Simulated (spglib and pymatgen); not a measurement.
An unreduced description of a crystal follows.

```
ScGePt
1.0
   -6.63976    -4.22966     7.43424
    6.63976     0.00000    -7.43424
    0.00000     0.00000     7.43424
Ge Pt Sc
4 4 4
Direct
  0.84092   0.97155   0.34832
  0.34092   0.07963   0.77138
  0.34092   0.57963   0.95640
  0.84092   0.47155   0.16330
  0.34092   0.98041   0.34735
  0.84092   0.07077   0.77235
  0.84092   0.57077   0.93771
  0.34092   0.48041   0.18199
  0.84092   0.27664   0.35639
  0.34092   0.27454   0.35429
  0.34092   0.77454   0.76331
  0.84092   0.77664   0.76541
```

Find the space group, the conventional cell and the occupied Wyckoff positions.

Orthorhombic, point group mmm, Pearson symbol oP12; the primitive cell holds 12 atoms. Sites, in one of the equivalent choices of origin:

Space group Pnma (No. 62); a = 6.640 Å, b = 4.230 Å, c = 7.434 Å, α = β = γ = 90.00°

```json
[
 {"atom": "Sc", "site": "4c", "symmetry": ".m.", "x": "0.0010", "y": "0.7500", "z": "0.2955"},
 {"atom": "Ge", "site": "4c", "symmetry": ".m.", "x": "0.3040", "y": "0.2500", "z": "0.4075"},
 {"atom": "Pt", "site": "4c", "symmetry": ".m.", "x": "0.2048", "y": "0.2500", "z": "0.0827"}
]
```

Structure: Materials Project mp-1095253, relaxed with DFT. (spglib and pymatgen; tolerance 0.01 Å.)
